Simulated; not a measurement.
# Ge(111) with GeH3 on 25 % of the top atoms and H on the rest: bands and core levels, part 2 of 3

Aim: core-level components, unfolded bands and work function of Ge(111) with GeH3 on 25 % of the top atoms and H on the rest.

DFT, PBE, plane-wave PAW, default files, scalar-relativistic.

So far, gap on the k-mesh (eV): step 2 (relaxation) 0.591.

## (3) Layer-resolved bands, DOS and potential

The main run: bands along the zone's path, each state's share in the top and middle regions, the DOS and the planar potential. The cell holds 4 small cells, so the bands are unfolded.

File input.yaml:

```yaml
crystal:
  lattice:
    - [8.004448763, 0.0, 0.0]
    - [4.0022243815, 6.9320559721, 0.0]
    - [0.0, 0.0, 25.7635756781]
  atoms:
    - { symbol: H, position: [0.0014818371, 0.1801720673, 0.7374929508] }
    - { symbol: H, position: [0.8183460956, 0.0014818371, 0.7374929508] }
    - { symbol: H, position: [0.1801720673, 0.8183460956, 0.7374929508] }
    - { symbol: Ge, position: [0.0, 0.0, 0.716939516] }
    - { symbol: H, position: [0.4991957491, -0.0001170175, 0.6799554091] }
    - { symbol: H, position: [-0.0001170175, 0.5009212684, 0.6799554091] }
    - { symbol: H, position: [0.5009212684, 0.4991957491, 0.6799554091] }
    - { symbol: Ge, position: [0.0, 0.0, 0.6214693631] }
    - { symbol: Ge, position: [0.5000684671, -0.0001014409, 0.6195833391] }
    - { symbol: Ge, position: [-0.0001014409, 0.5000329738, 0.6195833391] }
    - { symbol: Ge, position: [0.5000329738, 0.5000684671, 0.6195833391] }
    - { symbol: Ge, position: [0.8337122717, 0.3324073223, 0.5883298666] }
    - { symbol: Ge, position: [0.3333333333, 0.3333333333, 0.5882160206] }
    - { symbol: Ge, position: [0.833880406, 0.8337122717, 0.5883298666] }
    - { symbol: Ge, position: [0.3324073223, 0.833880406, 0.5883298666] }
    - { symbol: Ge, position: [0.8334599787, 0.333125745, 0.4923275397] }
    - { symbol: Ge, position: [0.3333333333, 0.3333333333, 0.4922853723] }
    - { symbol: Ge, position: [0.8334142763, 0.8334599787, 0.4923275397] }
    - { symbol: Ge, position: [0.333125745, 0.8334142763, 0.4923275397] }
    - { symbol: Ge, position: [0.1666964516, 0.1666648198, 0.4594967491] }
    - { symbol: Ge, position: [0.6666387286, 0.1666964516, 0.4594967491] }
    - { symbol: Ge, position: [0.1666648198, 0.6666387286, 0.4594967491] }
    - { symbol: Ge, position: [0.6666666667, 0.6666666667, 0.4595250043] }
    - { symbol: Ge, position: [0.1666666667, 0.1666666667, 0.363573393] }
    - { symbol: Ge, position: [0.6666666667, 0.1666666667, 0.363573393] }
    - { symbol: Ge, position: [0.1666666667, 0.6666666667, 0.363573393] }
    - { symbol: Ge, position: [0.6666666667, 0.6666666667, 0.363573393] }
    - { symbol: Ge, position: [0.0, 0.0, 0.331863873] }
    - { symbol: Ge, position: [0.5, 0.0, 0.331863873] }
    - { symbol: Ge, position: [0.0, 0.5, 0.331863873] }
    - { symbol: Ge, position: [0.5, 0.5, 0.331863873] }
    - { symbol: H, position: [0.0, 0.0, 0.271701416] }
    - { symbol: H, position: [0.5, 0.0, 0.271701416] }
    - { symbol: H, position: [0.0, 0.5, 0.271701416] }
    - { symbol: H, position: [0.5, 0.5, 0.271701416] }
kpoints:
  mp_grid: { grid: [3, 3, 1] }
scf:
  occupations: { method: fermi_dirac, width: 0.02 }
  n_extra_bands: 42
hamiltonian:
  xc: pbe
  pseudopotentials: { kind: paw }
output:
  forces: true
  write_potential: true
  volumetric_format: []
  dos:
    projected:
      site_lists:
        adsorbate: [3, 0, 1, 2, 4, 5, 6]
        layer_1: [7, 8, 9, 10]
        layer_2: [11, 12, 13, 14]
        layer_3: [15, 16, 17, 18]
        middle: [19, 20, 21, 22]
        other_layers: [23, 24, 25, 26, 27, 28, 29, 30, 31, 32, 33, 34]
    de: 0.05
    e_range: [-30, 12]
    method: { smearing: { sigma: 0.12, scheme: gaussian } }
  eigenstates:
    kpoints:
      - [0.33333333, -0.33333333, 0.0]
      - [0.25, -0.375, 0.0]
      - [0.16666667, -0.41666667, 0.0]
      - [0.08333333, -0.45833333, 0.0]
      - [0.0, 0.5, 0.0]
      - [-0.08333333, 0.45833333, 0.0]
      # [... 29 more points ...]
      - [0.25, 0.5, 0.0]
      - [0.29166667, -0.41666667, 0.0]
    e_range: [-8.0, 6.0]
    unfold:
      supercell_matrix: [[2, 0, 0], [0, 2, 0], [0, 0, 1]]
      layers:
        axis: 3
        edges: [0.116443, 0.354415, 0.417814, 0.591381, 0.650709, 0.892748]
efield:
  axis: 3
  dipole_correction: true
```

Command:

```console
dft run input.yaml --threads 4 --pin off --max-ram 11264MiB --backend cpu --events-out ev --progress --plain --runs-dir out
```

Numbers of over 12 decimals in the logs are rounded to 6 here.

The log of the run:

```text
[...]
Crystal: 35 atoms, lattice volume = 1429.551 Å³
Basis set: ecut = 420 eV, 27981 PW (Γ), exchange–correlation on 108×108×360 points (8 copies of the dense FFT grid, shifted against one another)
Bands: 222, of which v1, the nominal top of the filled ones, is band 180 counted from 1 (179 counted from 0)
Symmetry: 3 space group operations
[...]
k-points: 3 of 9 (time reversal used)
[...]
SCF iter   1: F=—  HF=-107530.668780 eV  |F-HF|=—  |Δ(HF+E_count)|=         —  Δρ=1.17e-3  dr2=6.93e-2  ethr=1.77e-3  p=-0.042 e·Å  D=-5.34e-3 V/Å  ΔV_dip=0.14 eV  dr2_dipole=1.27e-2  V_vac-E_F(+/−)=4.32/4.18 eV  ⟨swp⟩=6.0  Hψ=2423  notcnv=0  defer=41
[...]
SCF iter   9: F=-107530.652499 eV  HF=-107530.652499 eV  |F-HF|=1.39e-7  |Δ(HF+E_count)|=   1.87e-6  Δρ=2.09e-6  dr2=5.77e-8  ethr=2.78e-11  p=0.005 e·Å  D=6.70e-4 V/Å  ΔV_dip=-0.02 eV  dr2_dipole=5.30e-10  V_vac-E_F(+/−)=4.02/4.04 eV  ⟨swp⟩=15.0  Hψ=5214  notcnv=0
SCF 1 converged in 9 iterations: F = -107530.652499 eV  dr2 = 5.77e-8
[...]
NSCF: frozen V_eff on 37 k-points
efield: sawtooth ramp at fractional position 0.9546 (kept from the solve that this one continues, or follows in the run), width 0.1000; the density the first Hamiltonian is built on has a dipole p = 0.005 e·Å; the dipole correction subtracts the counter field D = 6.70e-4 V/Å, which shifts the + side's vacuum level by -0.02 eV against the − side's; the planar-averaged density in the ramp window peaks in size at 2.3e-5 e/Å³
[...]
SCF converged after 9 iterations
Free energy (F): -107530.652499 eV
[...]
Internal energy: -107530.652499 eV  (E = F + TS)
E sigma→0 (E₀):  -107530.652499 eV
Entropy (-TS):   -0.000000 eV (-0.000 meV/atom)
Fermi energy:    1.137867 eV
Dipole field:    D = 0.000658 V/Å  (p = 0.005201 e·Å, saw-weighted, corrected)
Work function:   Φ+ = 4.0235 eV   Φ− = 4.0405 eV
[...]
--- Forces (eV/Å), atoms counted from 1 ---
  atom   1  H     -0.00778911    -0.02003257    -0.00053472
  atom   2  H      0.02124327     0.00327072    -0.00053472
  atom   3  H     -0.01345416     0.01676185    -0.00053472
  atom   4  Ge     0.00000000     0.00000000     0.00651790
  atom   5  H      0.00085190     0.00541633     0.02251282
  atom   6  H      0.00426473    -0.00344593     0.02251282
  atom   7  H     -0.00511663    -0.00197040     0.02251282
  atom   8  Ge    -0.00000000    -0.00000000     0.01477251
  atom   9  Ge    -0.00130482    -0.00585307    -0.02418486
  atom  10  Ge    -0.00441650     0.00405654    -0.02418486
  atom  11  Ge     0.00572132     0.00179653    -0.02418486
  atom  12  Ge     0.00018795    -0.00411936     0.00212752
  atom  13  Ge     0.00000000     0.00000000     0.01385174
  atom  14  Ge     0.00347349     0.00222245     0.00212752
  atom  15  Ge    -0.00366144     0.00189691     0.00212752
  atom  16  Ge     0.00056011     0.00278077     0.01436997
  atom  17  Ge     0.00000000    -0.00000000     0.01833172
  atom  18  Ge    -0.00268827    -0.00090532     0.01436997
  atom  19  Ge     0.00212817    -0.00187545     0.01436997
  atom  20  Ge    -0.00296993    -0.00207093    -0.02156684
  atom  21  Ge     0.00327844    -0.00153657    -0.02156684
  atom  22  Ge    -0.00030851     0.00360750    -0.02156684
  atom  23  Ge     0.00000000     0.00000000    -0.00439879
  atom  24  Ge     0.00120703     0.00058544    -0.05460183
  atom  25  Ge    -0.00111052     0.00075259    -0.05460183
  atom  26  Ge    -0.00009650    -0.00133804    -0.05460183
  atom  27  Ge    -0.00000000    -0.00000000    -0.05268743
  atom  28  Ge    -0.00000000     0.00000000     0.14210139
  atom  29  Ge    -0.00011757     0.00279979     0.14099604
  atom  30  Ge     0.00248348    -0.00129808     0.14099604
  atom  31  Ge    -0.00236591    -0.00150171     0.14099604
  atom  32  H     -0.00000000     0.00000000    -0.09287597
  atom  33  H      0.00016443    -0.00021542    -0.09432484
  atom  34  H     -0.00026877    -0.00003469    -0.09432484
  atom  35  H      0.00010434     0.00025011    -0.09432484
  max |Σ_I F_I| component: 7.16e-6 eV/Å
--- Band table (eV) ---
  k-point 0: bands = [... 176 lower, 0.3101, 0.3101, 0.8356, 0.8356, 1.4263, 1.6648, 1.7572, 1.8434, ... 38 higher]
  k-point 1: bands = [... 176 lower, -0.4185, -0.3354, -0.2111, 0.3710, 2.0594, 2.1417, 2.5368, 2.5806, ... 38 higher]
  k-point 2: bands = [... 176 lower, -1.2072, -0.4925, -0.4695, -0.3869, 3.0394, 3.0693, 3.0863, 3.1560, ... 38 higher]
```

Elapsed: 14 min, on 4 threads of Arm Neoverse V1, shared host; peak memory 7.7 GiB; 54 min of CPU time.

The column dr2 measures how far the density is from self-consistency, as an energy; F and HF (Harris–Foulkes) agree once it is small.

This step gave:

| Property | Result |
| --- | --- |
| zero of energy | valence-band maximum |
| share of occupied states in no projected shell | 0.0023 of the occupied states in the window |
| ionisation potential, upper face | 4.325 eV |

A(k,E), total over k along the path and E. Zero: valence-band maximum.

Values in eV⁻¹, 12 rows by 16 columns, each cell a mean:
```
1.85 2.79 3.58 3.34 3.65 3.89 2.94 3.26 4.14 3.25 2.50 2.19 2.06 1.96 2.65 2.02
1.28 1.47 2.36 3.23 2.69 3.50 4.73 4.44 3.37 2.04 1.58 1.64 1.71 2.05 2.08 1.30
2.20 2.11 2.11 2.51 3.58 2.72 1.73 1.82 2.18 1.57 1.27 0.91 0.66 1.63 2.05 2.18
0.40 0.42 0.37 0.36 0.51 1.74 1.72 2.16 1.70 1.94 2.21 2.51 2.76 1.94 0.70 0.42
0.11 0.12 0.13 0.16 0.24 0.61 2.38 1.39 0.48 0.32 0.37 0.49 0.50 0.23 0.13 0.11
0.13 0.15 0.23 0.50 1.34 2.68 3.69 3.36 2.05 1.24 0.77 0.44 0.35 0.22 0.15 0.13
0.68 0.93 1.13 2.09 2.54 2.58 1.42 2.02 2.55 2.37 2.35 2.27 2.14 1.62 0.95 0.67
2.02 2.10 2.86 2.20 1.97 0.89 0.36 0.44 1.51 1.61 1.58 1.89 2.07 2.45 2.22 2.04
3.14 3.05 2.18 1.80 1.18 1.00 0.95 0.97 1.03 1.52 1.73 1.75 1.85 2.10 2.94 3.13
0.95 0.72 0.63 0.96 0.76 0.39 0.32 0.34 0.48 0.99 0.77 0.65 0.60 0.59 0.70 0.95
0.19 0.25 0.81 0.81 0.81 0.80 0.79 0.80 0.81 0.80 0.89 0.39 0.17 0.17 0.18 0.19
0.67 1.07 0.97 0.96 0.85 0.81 0.79 0.80 0.82 0.89 0.97 1.18 1.05 1.00 0.87 0.63
```
Columns: k along the path (Å⁻¹) from 0 to 2.48; rows upwards: E (eV) from -7.40 to 5.02.

A(k,E), top over k along the path and E. Zero: valence-band maximum.

Ten even steps from '0' (0.015 eV⁻¹) to '9' (0.852 eV⁻¹), each cell a mean:
```
444468999876666788876555566544
666765566777777778876555445666
454445555544444565444444444444
111222233467776532221122222211
332222333322222222111000011233
222111111211001221111111122222
000000000011111101111111110000
000000000000110000000000000000
000000000000000000000000000000
000000000000000000000000000000
000000001111111100000000000000
000001111111111111111000000000
011111111110000111111111111110
112222221100000111211100111111
333322221111111112222222222333
555444322333333322344555555555
777766555544444455566788887777
111111111100000011111111111111
000000000011111000000000000000
000000011222222221100000000000
000001100000000000110000000000
000000011100000111000000000000
```
Columns: k along the path (Å⁻¹) from 0 to 2.48; rows upwards: E (eV) from -7.40 to 5.02.

A(k,E), middle over k along the path and E. Zero: valence-band maximum.

Values in eV⁻¹, 12 rows by 16 columns, each cell a mean:
```
0.45 0.95 1.27 1.07 1.06 1.10 0.76 0.87 1.14 0.88 0.76 0.75 0.73 0.61 0.81 0.53
0.32 0.41 0.80 1.08 0.85 1.14 1.58 1.49 1.20 0.70 0.54 0.56 0.60 0.75 0.71 0.33
1.04 0.99 0.98 1.14 1.53 1.10 0.67 0.71 0.82 0.59 0.51 0.37 0.24 0.64 0.95 1.03
0.18 0.19 0.16 0.15 0.20 0.72 0.65 0.86 0.74 0.84 0.95 1.09 1.22 0.90 0.32 0.19
0.05 0.05 0.06 0.07 0.10 0.26 1.08 0.63 0.20 0.13 0.16 0.21 0.21 0.10 0.06 0.05
0.05 0.06 0.09 0.21 0.55 1.07 1.50 1.35 0.79 0.54 0.35 0.19 0.15 0.09 0.06 0.05
0.32 0.43 0.49 0.89 1.08 1.12 0.62 0.89 1.15 0.98 0.93 0.89 0.86 0.72 0.43 0.32
0.93 0.94 1.20 0.92 0.75 0.34 0.13 0.16 0.55 0.65 0.75 0.94 1.02 1.06 0.96 0.94
0.86 0.88 0.62 0.48 0.38 0.33 0.29 0.30 0.36 0.41 0.40 0.39 0.41 0.55 0.87 0.86
0.34 0.21 0.16 0.41 0.30 0.10 0.08 0.09 0.15 0.44 0.25 0.14 0.12 0.12 0.19 0.34
0.07 0.11 0.43 0.32 0.22 0.21 0.21 0.21 0.21 0.24 0.44 0.19 0.06 0.06 0.07 0.07
0.36 0.54 0.32 0.32 0.31 0.30 0.30 0.30 0.31 0.32 0.31 0.52 0.56 0.54 0.48 0.34
```
Columns: k along the path (Å⁻¹) from 0 to 2.48; rows upwards: E (eV) from -7.40 to 5.02.

A(k,E), bottom over k along the path and E. Zero: valence-band maximum.

Ten even steps from '_' (0.02 eV⁻¹) to '@' (1.48 eV⁻¹), each cell a mean:
```
::::--====++++++++++--::::::::==**++::::::::::::::----==--::
==----==++======++**##**++**####**++++++==------::::--==--==
::::::::--++++++++++##%%@@@@##**++==--::::::------------::::
____......::--++----==========--::::................::....__
::::::::::::--==++++::::::::::::::........________::::::::::
..................----..____::====--::::::::::::----::......
____________________::--..::--....::::------------..________
______________________::==--____________........____________
______________________..--::..______________________________
__________________..::==++==::::..__________________________
______________..::====++==++++==--::::..____________________
________......--==------::::------------::::::::..__________
............----::::::______..::::..::::----------::::......
::::::::--==--::::::__________..::............::::--::::::::
::::--====::..--::______________..--::..........::::==--::::
****++==------::____............__..----::::::::::----++****
----::::::..____....__________......__..::------------------
______________..____________________..______________________
______________________________________..____________________
____________....::..............::....__..__________________
______..........__________________..........________________
__........................................................__
```
Columns: k along the path (Å⁻¹) from 0 to 2.48; rows upwards: E (eV) from -7.40 to 5.02.

Peaks of A(k,E) at the labelled points: for each region the eleven nearest the zero at most, each over 6 % of that point's highest, and the highest may be left out; weight and spread sum the levels within three half widths or 0.3 eV, so near peaks share levels. Peaks of the spectral function, the first 40 of 106 rows:

| point | weight on | E (eV) | A (1/eV) | weight near the peak | rms spread of levels (eV) |
| --- | --- | --- | --- | --- | --- |
| K | total | -4.3 | 3.266 | 4.138 | 0.23 |
| K | total | -3.9 | 4.439 | 4.685 | 0.286 |
| K | total | -3.14 | 1.974 | 1.277 | 0.187 |
| K | total | -2.4 | 3.535 | 2.106 | 0.039 |
| K | total | 2.3 | 3.96 | 2.975 | 0.13 |
| K | total | 4.12 | 2.771 | 2.681 | 0.286 |
| K | total | 4.74 | 1.688 | 2.098 | 0.354 |
| K | top | -4.32 | 0.821 | 0.749 | 0.258 |
| K | top | -3.76 | 0.579 | 0.655 | 0.296 |
| K | top | -3.12 | 0.376 | 0.314 | 0.297 |
| K | top | -2.42 | 0.205 | 0.119 | 0.137 |
| K | top | 2.28 | 0.437 | 0.332 | 0.171 |
| K | top | 4.08 | 0.745 | 0.693 | 0.237 |
| K | top | 5.04 | 0.496 | 0.427 | 0.223 |
| K | middle | -4.32 | 1.229 | 1.134 | 0.228 |
| K | middle | -3.92 | 0.992 | 1.306 | 0.318 |
| K | middle | -3.12 | 0.803 | 0.514 | 0.193 |
| K | middle | -2.4 | 1.778 | 1.075 | 0.024 |
| K | middle | 2.3 | 1.887 | 1.437 | 0.124 |
| K | middle | 4.1 | 0.614 | 0.526 | 0.244 |
| K | middle | 4.74 | 0.456 | 0.473 | 0.321 |
| K | bottom | -3.9 | 1.236 | 1.119 | 0.25 |
| K | bottom | -2.4 | 0.576 | 0.332 | 0.016 |
| K | bottom | 2.3 | 0.657 | 0.48 | 0.126 |
| K | bottom | 4.14 | 0.759 | 0.749 | 0.294 |
| K | bottom | 4.72 | 0.478 | 0.613 | 0.338 |
| Γ | total | -7.04 | 1.548 | 0.988 | 0.113 |
| Γ | total | -5.86 | 1.58 | 0.933 | 0 |
| Γ | total | -3.96 | 1.62 | 1.154 | 0.132 |
| Γ | total | -3.24 | 0.615 | 0.248 | 0.035 |
| Γ | total | -0.96 | 4.402 | 4.934 | 0.287 |
| Γ | total | -0.54 | 4.414 | 5.992 | 0.39 |
| Γ | total | 0 | 4.136 | 4.991 | 0.414 |
| Γ | total | 0.84 | 3.97 | 3.016 | 0.142 |
| Γ | total | 3.1 | 4.879 | 3.505 | 0.172 |
| Γ | total | 3.78 | 6.736 | 6.017 | 0.205 |
| Γ | top | -4.1 | 0.547 | 0.481 | 0.152 |
| Γ | top | -3.24 | 0.194 | 0.095 | 0.044 |
| Γ | top | -1.98 | 0.084 | 0.033 | 0.145 |
| Γ | top | -1.28 | 0.249 | 0.153 | 0.096 |

The DOS has structure finer than the step of the table below, so its rows give means over 1 eV, whole bins alone (the curve runs from -26.5 to 4.78 eV). Peaks (eV: height): total -24.4: 640; Ge 4p -3.0: 20.7, -2.4: 23.6, -2.0: 21.2, 3.8: 22.0; Ge 4s -11.4: 8.42, -10.4: 9.71, -10.0: 10.2, -7.5: 10.5; H 1s -4.3: 6.83, -4.0: 7.25, -2.9: 1.84, 3.7: 2.89; Ge 3d -24.4: 639.

Table of DOS by E, zero at the valence-band maximum; means over each step; values in states/eV/cell:

| E (eV) | total | Ge 4p | Ge 4s | H 1s | Ge 3d |
| --- | --- | --- | --- | --- | --- |
| -26 | 0 | 0 | 0 | 0 | 0 |
| -25 | 88.3 | 0.0474 | 0.0204 | 0.0118 | 88.2 |
| -24 | 162 | 0.0762 | 0.0382 | 0.0296 | 162 |
| -23 | 0 | 0 | 0 | 0 | 0 |
| -22 | 0 | 0 | 0 | 0 | 0 |
| -21 | 0 | 0 | 0 | 0 | 0 |
| -20 | 0 | 0 | 0 | 0 | 0 |
| -19 | 0 | 0 | 0 | 0 | 0 |
| -18 | 0 | 0 | 0 | 0 | 0 |
| -17 | 0 | 0 | 0 | 0 | 0 |
| -16 | 0 | 0 | 0 | 0 | 0 |
| -15 | 0 | 0 | 0 | 0 | 0 |
| -14 | 0 | 0 | 0 | 0 | 0 |
| -13 | 0.00563 | 2.2e-4 | 0.00524 | 1.4e-4 | 0 |
| -12 | 2.59 | 0.368 | 2.14 | 0.0768 | 0 |
| -11 | 7.84 | 1.69 | 5.79 | 0.309 | 0.00552 |
| -10 | 11.0 | 2.53 | 7.67 | 0.738 | 0.0127 |
| -9 | 5.22 | 1.33 | 3.35 | 0.507 | 0.00716 |
| -8 | 6.55 | 2.24 | 3.80 | 0.461 | 0.00968 |
| -7 | 9.98 | 4.18 | 4.99 | 0.709 | 0.0133 |
| -6 | 3.92 | 1.58 | 1.71 | 0.580 | 0.00628 |
| -5 | 1.70 | 0.784 | 0.651 | 0.251 | 0.00290 |
| -4 | 17.6 | 11.9 | 1.02 | 4.45 | 0.0228 |
| -3 | 16.9 | 14.8 | 0.753 | 1.19 | 0.0191 |
| -2 | 17.5 | 16.3 | 0.512 | 0.639 | 0.0224 |
| -1 | 7.67 | 7.18 | 0.0848 | 0.349 | 0.0127 |
| 0 | 1.52 | 1.47 | 0.0269 | 0.00159 | 0.00273 |
| 1 | 4.77 | 2.41 | 1.93 | 0.187 | 0.00475 |
| 2 | 15.6 | 9.17 | 4.61 | 0.647 | 0.0138 |
| 3 | 15.5 | 9.22 | 3.37 | 1.02 | 0.0120 |
| 4 | 26.3 | 15.4 | 2.06 | 2.19 | 0.0208 |

Simulated valence spectra by photon energy, shown to 13 eV, since a deeper line would dwarf them at some energies; the 100 % can be that line's tail at the edge; this run's widths, added to any smearing of the DOS itself: Gaussian 0.45 eV, Lorentzian 0.05 eV plus 0.05 an eV of depth. The intensity by binding energy, zero at the valence-band maximum; values in % of the maximum within 13 eV:

| binding energy (eV) | 21.2 eV | 60 eV | 100 eV | 1486.7 eV | 8047.8 eV |
| --- | --- | --- | --- | --- | --- |
| -1 | 0.699 | 1.54 | 6.40 | 2.81 | 0.716 |
| 0 | 5.25 | 2.69 | 9.22 | 9.57 | 2.82 |
| 1 | 30.7 | 12.2 | 23.8 | 42.9 | 13.7 |
| 2 | 65.6 | 27.4 | 46.9 | 93.8 | 34.6 |
| 3 | 70.1 | 39.4 | 52.7 | 90.9 | 35.4 |
| 4 | 97.5 | 93.4 | 76.3 | 80.1 | 35.3 |
| 5 | 14.0 | 20.1 | 27.7 | 24.4 | 16.9 |
| 6 | 14.9 | 27.3 | 40.3 | 39.5 | 33.1 |
| 7 | 19.4 | 40.3 | 63.3 | 73.4 | 66.0 |
| 8 | 11.9 | 32.6 | 53.4 | 54.2 | 49.9 |
| 9 | 12.2 | 42.3 | 64.8 | 60.1 | 57.4 |
| 10 | 15.7 | 66.0 | 98.7 | 97.6 | 97.4 |
| 11 | 7.48 | 44.4 | 76.7 | 74.5 | 73.3 |
| 12 | - | 21.8 | 49.0 | 38.3 | 34.3 |

Maxima picked by a test of local sharpness, so broad peaks and shoulders can be missing; peaks within 0.45 eV of a curve's cut are left out. Valence peaks, by row:

| photon energy (eV) | binding energy (eV) | height (% of the maximum within 13 eV) | main shell | its share (%) |
| --- | --- | --- | --- | --- |
| 21.2 | 9.898 | 15.85 | H 1s | 52.87 |
| 21.2 | 7.348 | 20.28 | Ge 4p | 64.53 |
| 21.2 | 5.948 | 15.1 | Ge 4p | 49.98 |
| 21.2 | 4.098 | 100 | H 1s | 56.41 |
| 21.2 | 2.948 | 70.38 | Ge 4p | 76.81 |
| 60 | 24.45 | 1395 | Ge 3d | 99.95 |
| 60 | 10.05 | 66.22 | Ge 4s | 75.51 |
| 60 | 7.448 | 45.86 | Ge 4s | 70.31 |
| 60 | 5.998 | 27.34 | Ge 4s | 51.88 |
| 60 | 4.148 | 100 | H 1s | 82.1 |
| 60 | 2.948 | 39.54 | H 1s | 56.71 |
| 100 | 24.45 | 8220 | Ge 3d | 99.99 |
| 100 | 10.15 | 100 | Ge 4s | 72.87 |
| 100 | 7.448 | 71.84 | Ge 4s | 67.22 |
| 100 | 4.098 | 78.99 | H 1s | 43.69 |
| 100 | 2.948 | 53.09 | Ge 4p | 47.15 |
| 1487 | 24.45 | 2446 | Ge 3d | 99.97 |
| 1487 | 10.2 | 100 | Ge 4s | 82.97 |
| 1487 | 8.298 | 53.7 | Ge 4s | 75.16 |
| 1487 | 7.398 | 83.14 | Ge 4s | 72.19 |
| 1487 | 3.998 | 80.54 | Ge 4p | 78.23 |
| 1487 | 2.898 | 92.16 | Ge 4p | 84.96 |
| 1487 | 2.348 | 94.27 | Ge 4p | 87.98 |
| 1487 | 2.098 | 94.64 | Ge 4p | 88.2 |
| 8048 | 24.45 | 108.6 | Ge 3d | 99.41 |
| 8048 | 10.2 | 100 | Ge 4s | 96.34 |
| 8048 | 8.298 | 49.91 | Ge 4s | 94.25 |
| 8048 | 7.448 | 76.6 | Ge 4s | 92.4 |
| 8048 | 4.048 | 35.58 | Ge 4p | 52.16 |
| 8048 | 2.848 | 36.61 | Ge 4p | 63.9 |

[end of part 2 of 3]

[Logs are printed without paths, hosts, clocks, repeated set-up lines and the standing remarks that a program may print on its own settings, such as how far it seeks lower states.]

[Hosts, paths, dates, database ids (printed as entryN), source tags and the programs' standing remarks are cut or masked in the printed files.]

[Maps of the electrostatic potential energy from the program leave out the sawtooth potential of an applied field or a dipole correction, so their vacuum need not be flat; work functions include it.]
